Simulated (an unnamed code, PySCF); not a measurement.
Gas-phase reaction in SMILES: [AlH2] (AlH2) -> [AlH] (AlH) + H atom (the Al-H bond at the site shown breaks; other sites are not compared here)
Geometries: B3LYP-D3(BJ)/def2-TZVP minima from the unnamed code. Unstable Hartree-Fock reference: [AlH] (AlH). A spin state is the lowest found, not a proven ground state.
Geometry of the first species:
```
Al
H 1 1.5996
H 1 1.5996 2 117.93
```
Charge 0, spin multiplicity 2.

Wanted: bond dissociation energy (enthalpy at 298 K, with B3LYP-D3(BJ) rigid-rotor harmonic-oscillator terms from PySCF), in kcal/mol. Valence correlation only, unless marked. UHF or UKS for open shells. No spin-orbit coupling. No relativistic terms. FCI takes restricted orbitals. CBS marks a two-point X^-3 extrapolation of the correlation energy; Hartree-Fock from the larger set (for Q and 5 zeta extrapolated as (X+1)exp(-9√X)).

```csv
level,program,bond dissociation energy (kcal/mol)
BP86/def2-TZVPD,PySCF,51.3
PBE0/STO-3G,unnamed code,75.1
PBE0-D4/def2-TZVP,unnamed code + dftd4,50.1
PBE0/def2-QZVPP,unnamed code,50.3
BHLYP-D4/def2-TZVPD,unnamed code + dftd4,50.5
TPSSh-D3(BJ)/def2-TZVPD,PySCF + dftd3,55.7
wB97X/def2-TZVPD,unnamed code,49.1
MP2/def2-SVP,unnamed code,47.0
SCS-MP2/cc-pV(Q+d)Z,unnamed code,49.1
CCSD/def2-QZVPP,unnamed code,48.2
CCSD/cc-pV(5+d)Z,unnamed code,48.4
CCSD(T)/6-31G*,unnamed code,39.8
CCSD(T)/cc-pVTZ,unnamed code,47.0
FCI/6-31G,unnamed code,36.5
"CCSD(T)/CBS(cc-pV(Q+d)Z,cc-pV(5+d)Z)",unnamed code,48.6
```
